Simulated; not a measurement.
# CaSiSe3 (built on the sites of a database entry of CaSiO3): a soft mode frozen in, part 2 of 2

Wanted: the energy along a soft mode of CaSiSe3 (built on the sites of a database entry of CaSiO3) and the structure at the end.

DFT PBEsol, scalar-relativistic, plane waves, PAW.

So far, highest frequency on the path or at a solved wavevector (cm⁻¹): step 2 (the dispersion) 325. Also lowest frequency on the path (cm⁻¹): step 2 -103.

The structure was built from a prototype and need not be the compound's stable phase.

**5. Energy along the mode, all amplitudes (two of the runs are shown above)**

An imaginary frequency means negative curvature, so the energy should fall and then rise again as anharmonic terms take over.

This step gave:

- depth at the lowest point sampled: 18.09 meV/atom
- largest atomic shift at that point: 0.45 Å

Table of energy from the parent by largest atomic shift:

```
largest atomic shift (Å)  energy from the parent (meV/atom)
                   0.000                                  0
                   0.040                             -0.574
                   0.080                              -2.17
                   0.140                              -5.80
                   0.220                              -11.6
                   0.320                              -17.9
                   0.450                              -18.1
                   0.600                               13.4
```

Displacement at unit largest shift by atom:

```
atom  x (Å)  y (Å)  z (Å)  size
 Ca1   0.00   0.59   0.00  0.59
 Ca2   0.00  -0.59   0.00  0.59
 Si3   0.00   0.00   0.18  0.18
 Si4   0.00   0.00  -0.18  0.18
 Se5   0.00   0.00   0.00  0.00
 Se6   0.00   0.00   0.00  0.00
 Se7   0.00   0.00   0.00  0.00
 Se8   0.00   0.00   0.00  0.00
 Se9   0.00   0.00  -1.00  1.00
Se10   0.00   0.00   1.00  1.00
```

The lowest of the steps tried is at 0.45 Å, 18.1 meV/atom below the parent; the bottom of the well need not coincide with a step.

**6. Relaxation from the frozen mode**

Starting from the lowest point found, all atoms and the cell are let go, so that strain and other modes of the same symmetry can join in.

input.yaml reads:

```yaml
crystal:
  lattice:
    - [-4.8490180453, 0.0, 0.0]
    - [0.0, -4.8490180453, -4.8490180453]
    - [0.0, -4.8490180453, 4.8490180453]
  atoms:
    - { symbol: Ca, position: [0.5, -0.0272553405, 0.4727446595] }
    - { symbol: Ca, position: [0.5, 0.5272553405, 0.0272553405] }
    - { symbol: Si, position: [0.0, 0.4914600581, 0.5085399419] }
    - { symbol: Si, position: [0.0, 1.0085399419, -0.0085399419] }
    - { symbol: Se, position: [0.0, 0.25, 0.25] }
    - { symbol: Se, position: [0.0, 0.75, 0.75] }
    - { symbol: Se, position: [0.0, 0.25, 0.75] }
    - { symbol: Se, position: [0.0, 0.75, 0.25] }
    - { symbol: Se, position: [0.5, 0.5464011472, 0.4535988528] }
    - { symbol: Se, position: [0.5, 0.9535988528, 1.0464011472] }
kpoints:
  mp_grid: { grid: [8, 6, 6] }
hamiltonian:
  xc: pbesol
scf:
  occupations: { method: methfessel_paxton, width: 0.2 }
output:
  forces: true
  stress: true
  eigenvalues: true
relax:
  adjacent_minimum: "off"
  f_tol: 0.002
  max_steps: 120
  cell: { stress_tol: 0.03 }
```

Launch:

```
$ dft run input.yaml --threads 8 --pin off --max-ram 14336MiB --backend cpu --events-out ev --progress --plain --runs-dir out
```

Numbers of over 12 decimals in the logs are rounded to 6 here.

What it wrote:

```text
[...]
Crystal: 10 atoms, lattice volume = 228.030 Å³
Basis set: ecut = 420 eV, 4421 PW (Γ), exchange–correlation on 72×96×96 points (8 copies of the dense FFT grid, shifted against one another)
Bands: 75, of which v1, the nominal top of the filled ones, is band 62 counted from 1 (61 counted from 0)
Symmetry: 8 space group operations
[...]
k-points: 65 of 288
[...]
SCF iter   1: F=—  HF=-37382.230641 eV  |F-HF|=—  |Δ(HF+E_count)|=         —  Δρ=4.00e-3  dr2=8.64e-2  ethr=1.77e-3  ⟨swp⟩=7.8  Hψ=20906  notcnv=0
[...]
SCF iter   7: F=-37382.209328 eV  HF=-37382.209328 eV  |F-HF|=5.16e-8  |Δ(HF+E_count)|=   3.34e-7  S|Δr|=    0.00e0  Δρ=3.66e-6  dr2=6.52e-8  ethr=8.06e-11  ⟨swp⟩=8.5  Hψ=26751  notcnv=0
SCF 1 converged in 7 iterations: F = -37382.209328 eV  dr2 = 6.52e-8
[...]
relax step   1: F+E_penalty+E_count = -37382.20932786 eV  Δ(F+E_penalty+E_count) = +0.000e0 eV  max|allowed force component| = 4.630e-1 eV/Å  Δτ_max = 0.0000 Å  P = +1.192 GPa  Ω = 228.030 Å³  (7 SCF iters, dr2 threshold 1.00e-7 eV, accepted)
Crystal: 10 atoms, lattice volume = 230.210 Å³
Basis set: ecut = 420 eV, 4491 PW (Γ), exchange–correlation on 72×96×96 points (8 copies of the dense FFT grid, shifted against one another)
[...]
SCF iter   7: F=-37382.370334 eV  HF=-37382.370334 eV  |F-HF|=1.85e-7  |Δ(HF+E_count)|=   1.06e-6  S|Δr|=    0.00e0  Δρ=4.97e-6  dr2=2.12e-7  ethr=8.06e-10  ⟨swp⟩=8.8  Hψ=22475  notcnv=0
the search or the solves at the SCF's close seem to have found levels that the self-consistency loop had missed (the run counts 1). By its estimate they hold under 1e-12 electrons; where the run keeps them, the occupations were computed again with them
SCF 2 converged in 7 iterations: F = -37382.370334 eV  dr2 = 2.12e-7
relax step   2: F+E_penalty+E_count = -37382.37033407 eV  Δ(F+E_penalty+E_count) = -1.610e-1 eV  max|allowed force component| = 1.537e-1 eV/Å  Δτ_max = 0.0707 Å  P = +0.138 GPa  Ω = 230.210 Å³  energy of the carried Pulay correction = -1.801e-4 eV  (7 SCF iters, dr2 threshold 1.00e-6 eV, accepted)
Crystal: 10 atoms, lattice volume = 227.228 Å³
Basis set: ecut = 420 eV, 4447 PW (Γ), exchange–correlation on 72×96×96 points (8 copies of the dense FFT grid, shifted against one another)
[...]
SCF iter   7: F=-37382.446221 eV  HF=-37382.446221 eV  |F-HF|=9.85e-8  |Δ(HF+E_count)|=   2.12e-6  S|Δr|=    0.00e0  Δρ=1.07e-5  dr2=2.38e-7  ethr=8.06e-10  ⟨swp⟩=11.2  Hψ=30125  notcnv=0
SCF 3 converged in 7 iterations: F = -37382.446221 eV  dr2 = 2.38e-7
[...]
relax step   3: F+E_penalty+E_count = -37382.44622074 eV  Δ(F+E_penalty+E_count) = -7.589e-2 eV  max|allowed force component| = 1.543e-1 eV/Å  Δτ_max = 0.1966 Å  P = +0.637 GPa  Ω = 227.228 Å³  energy of the carried Pulay correction = +6.663e-5 eV  (7 SCF iters, dr2 threshold 1.00e-6 eV, accepted)
[...]
relax step   4: F+E_penalty+E_count = -37382.45794808 eV  Δ(F+E_penalty+E_count) = -1.173e-2 eV  max|allowed force component| = 3.983e-2 eV/Å  Δτ_max = 0.0561 Å  P = -0.135 GPa  Ω = 230.099 Å³  energy of the carried Pulay correction = -1.710e-4 eV  (6 SCF iters, dr2 threshold 1.00e-6 eV, accepted)
[...]
relax step   5: F+E_penalty+E_count = -37382.45884039 eV  Δ(F+E_penalty+E_count) = -8.923e-4 eV  max|allowed force component| = 1.712e-2 eV/Å  Δτ_max = 0.0088 Å  P = -0.031 GPa  Ω = 229.900 Å³  energy of the carried Pulay correction = -1.546e-4 eV  (5 SCF iters, dr2 threshold 1.47e-7 eV, accepted)
[...]
relax step   6: F+E_penalty+E_count = -37382.45894890 eV  Δ(F+E_penalty+E_count) = -1.085e-4 eV  max|allowed force component| = 4.659e-3 eV/Å  Δτ_max = 0.0030 Å  P = +0.020 GPa  Ω = 229.720 Å³  energy of the carried Pulay correction = -1.398e-4 eV  (6 SCF iters, dr2 threshold 1.83e-8 eV, accepted)
[...]
relax step   7: F+E_penalty+E_count = -37382.45896670 eV  Δ(F+E_penalty+E_count) = -1.779e-5 eV  max|allowed force component| = 1.806e-3 eV/Å  Δτ_max = 0.0015 Å  P = -0.005 GPa  Ω = 229.793 Å³  energy of the carried Pulay correction = -1.457e-4 eV  (5 SCF iters, dr2 threshold 8.11e-9 eV, accepted)
Basis set: ecut = 420 eV, 4479 PW (Γ), exchange–correlation on 64×96×96 points (8 copies of the dense FFT grid, shifted against one another)
[...]
SCF iter   7: F=-37382.459313 eV  HF=-37382.459313 eV  |F-HF|=7.28e-12  |Δ(HF+E_count)|=  9.46e-11  S|Δr|=    0.00e0  Δρ=4.35e-8  dr2=6.78e-12  ethr=1.00e-12  ⟨swp⟩=3.8  Hψ=19383  notcnv=0
SCF 8 converged in 7 iterations: F = -37382.459313 eV  dr2 = 6.78e-12
relax step   8: F+E_penalty+E_count = -37382.45931341 eV  Δ(F+E_penalty+E_count) = -3.467e-4 eV  max|allowed force component| = 1.872e-3 eV/Å  Δτ_max = 0.0000 Å  P = -0.005 GPa  Ω = 229.793 Å³  stress off target by 1.97e-2 GPa  SCF on the basis re-selected at this cell (its energy is not comparable with the rows above)  (7 SCF iters)
basis re-selected at this cell: Δ(F+E_penalty+E_count) = -3.467e-4 eV, ΔP = +0.000 GPa vs the last step (what re-selecting the basis moved, of the pressure what is left beyond the Pulay correction that the steps carried, after the strain that the cell walked since its last selection, with what the two solves' SCF thresholds leave and, on support functions, any second-order correction that the steps lacked; it is no measure of the basis error at this ecutwfc). The dense FFT grid was sized anew with the basis: this SCF ran on 32×48×48 points, the steps before it on 36×48×48, so part of this shift can come from that change (see relax.cell in the input reference). [rest of the remark cut]
SCF converged after 7 iterations
[...]
Free energy (F): -37382.459313 eV
[...]
Internal energy: -37382.461823 eV  (E = F + TS)
E sigma→0 (E₀):  -37382.459941 eV
Entropy (-TS):   0.002510 eV (0.251 meV/atom)
Fermi energy:    8.396762 eV
Step filling:    the computed levels leave a gap of 0.0089 eV = 0.0 smearing widths at the electron count; against every level under it full and every level over it empty, smearing changes F+E_penalty+E_count by +1.069 meV and its σ→0 estimate by +0.441 meV
[...]
--- Forces (eV/Å), atoms counted from 1 ---
  atom   1  Ca     0.00000000     0.00097833     0.00000000
  atom   2  Ca     0.00000000    -0.00097833     0.00000000
  atom   3  Si     0.00000000     0.00000000     0.00078779
  atom   4  Si     0.00000000     0.00000000    -0.00078779
  atom   5  Se     0.00000000     0.00000000     0.00000000
  atom   6  Se     0.00000000     0.00000000     0.00000000
  atom   7  Se     0.00000000     0.00000000     0.00000000
  atom   8  Se    -0.00000000     0.00000000     0.00000000
  atom   9  Se     0.00000000     0.00000000     0.00187170
  atom  10  Se     0.00000000     0.00000000    -0.00187170
  max |Σ_I F_I| component: 2.17e-19 eV/Å
--- Stress (GPa, compression-positive) ---
       -0.019707       0.000000       0.000000
        0.000000      -0.009643       0.000000
        0.000000       0.000000       0.015332
  P = ⅓ Tr σ = -0.0047 GPa (-0.047 kbar)
--- Band table (eV; the first three rows and the last of 65) ---
  k-point 0: bands = [... 58 lower, 7.3766, 7.4498, 7.7107, 8.0557, 8.4990, 9.6148, 10.2417, 10.5779, ... 9 higher]
  k-point 1: bands = [... 58 lower, 7.3793, 7.4124, 7.6806, 7.9455, 8.3219, 9.6288, 10.4729, 10.8248, ... 9 higher]
  k-point 2: bands = [... 58 lower, 7.3478, 7.5462, 7.6751, 7.7371, 8.0510, 9.1100, 11.0775, 11.2243, ... 9 higher]
  k-point 64: bands = [... 58 lower, 7.0792, 7.8132, 8.2492, 8.8279, 9.7521, 10.3458, 10.6531, 11.3354, ... 9 higher]
--- Relaxed structure (7 steps of the walk, 7 accepted, 1 SCFs on fresh bases) ---
  F+E_penalty+E_count = -37382.45931341 eV   max|allowed force component| = 1.872e-3 eV/Å   (the final SCF, on the basis selected at the relaxed cell)
  cell:  # Å, volume = 229.7928 Å³
    - [-4.577674, 0.0, 0.0]
    - [0.0, -5.069313, -4.951224]
    - [0.0, -5.069313, 4.951224]
  atoms:
    - { symbol: Ca, position: [0.500000, -0.010483, 0.489517] }
    - { symbol: Ca, position: [0.500000, 0.510483, 0.010483] }
    - { symbol: Si, position: [0, 0.492970, 0.507030] }
    - { symbol: Si, position: [0, 1.007030, -0.0070296] }
    - { symbol: Se, position: [0, 0.250000, 0.250000] }
    - { symbol: Se, position: [0, 0.750000, 0.750000] }
    - { symbol: Se, position: [0, 0.250000, 0.75] }
    - { symbol: Se, position: [0, 0.75, 0.250000] }
    - { symbol: Se, position: [0.500000, 0.568182, 0.431818] }
    - { symbol: Se, position: [0.500000, 0.931818, 1.068182] }
```

It took 42 s on 8 threads of Intel Xeon 6975P-C (Granite Rapids), shared host; peak memory 1.6 GiB; 5.3 min of CPU time.

The steps of the relaxation:

```
step  energy less that of the first step (eV)  largest force component (eV/Å)  pressure (GPa)  volume (Å³)
   1                                   0.0000                          0.4630            1.19       228.03
   2                                  -0.1610                          0.1537            0.14       230.21
   3                                  -0.2369                          0.1543            0.64       227.23
   4                                  -0.2486                          0.0398           -0.13       230.10
   5                                  -0.2495                          0.0171           -0.03       229.90
   6                                  -0.2496                          0.0047            0.02       229.72
   7                                  -0.2496                          0.0018           -0.01       229.79
  8*                                  -0.2500                          0.0019            0.00       229.79
```

Relaxation steps marked * repeat the geometry before them on a plane-wave basis chosen anew for their cell, so energy and pressure can jump there.

The run keeps the 8 symmetry operations that it works with, so distortions that break them were not tested.

```
conventional cell, symmetrised  before   after  change
                         a (Å)   9.698   9.902  +2.1 %
                         b (Å)   9.698  10.139  +4.5 %
                         c (Å)   4.849   4.578  -5.6 %
              volume (Å³/atom)   22.80   22.98  +0.8 %
```

The atoms that moved most (Å, as changes of fractional coordinates times the final cell):

```
atom     dx      dy      dz  length
Se10  0.000   0.000   0.216   0.216
 Se9  0.000   0.000  -0.216   0.216
 Ca2  0.000   0.170   0.000   0.170
 Ca1  0.000  -0.170   0.000   0.170
 Si3  0.000   0.000  -0.015   0.015
 Si4  0.000   0.000   0.015   0.015
```

Final coordinates:

```cif
data_structure
_symmetry_space_group_name_H-M 'P 1'
_symmetry_Int_Tables_number 1
_cell_length_a 4.5777
_cell_length_b 7.0861
_cell_length_c 7.0861
_cell_angle_alpha 88.650
_cell_angle_beta 90.000
_cell_angle_gamma 90.000
_cell_volume 229.79
loop_
_atom_site_label
_atom_site_type_symbol
_atom_site_fract_x
_atom_site_fract_y
_atom_site_fract_z
_atom_site_occupancy
Ca1 Ca 0.50000 0.98952 0.48952 1
Ca2 Ca 0.50000 0.51048 0.01048 1
Si3 Si 0.00000 0.49297 0.50703 1
Si4 Si 0.00000 0.00703 0.99297 1
Se5 Se 0.00000 0.25000 0.25000 1
Se6 Se 0.00000 0.75000 0.75000 1
Se7 Se 0.00000 0.25000 0.75000 1
Se8 Se 0.00000 0.75000 0.25000 1
Se9 Se 0.50000 0.56818 0.43182 1
Se10 Se 0.50000 0.93182 0.06818 1
```

Numbers from this step:

| Item | Value |
| --- | --- |
| pressure | -0.004673 GPa |
| volume per atom | 22.98 Å³ |

The distorted start has space group Cmmm; the relaxation ends in Cmmm.

**7. What came out**

- unstable mode of the parent: q = (0, -0.5, -0.5), 103i cm⁻¹
- depth at the lowest point sampled: 18.1 meV/atom
- largest atomic shift at that point: 0.45 Å
- space group reached (within 0.01 Å): Cmmm
- energy gained over the parent (first relaxation, on the mesh of the frozen mode): 43.3 meV/atom
- volume per atom, phase reached: 23.0 Å³

In words: Along this mode the structure falls into Cmmm, 43.3 meV/atom below the parent. At the parent's cell the well is 18.09 meV/atom deep on the steps tried, with its lowest point at a shift of 0.45 Å. Relaxing atoms and cell changes the gain by +25.25 meV/atom against the lowest step (energies at zero smearing). The modes of the phase reached were not computed on this path. Of the 6 patterns followed to their end from this parent, this one ends 186 meV/atom above the lowest, Amm2. Each path keeps the symmetry of its pattern, so a lower phase may lie along a pattern not tried. With no gap, or one that is small against the smearing, the frequencies hang on the k mesh and the smearing, most of all near Kohn anomalies. The starting cell was built on a prototype and not taken from a measurement, so the phase need not exist.

[Logs are printed without paths, hosts, clocks, repeated set-up lines and the standing remarks that a program may print on its own settings, such as how far it seeks lower states.]

[Hosts, paths, dates, database ids (printed as entryN), source tags and the programs' standing remarks are cut or masked in the printed files.]
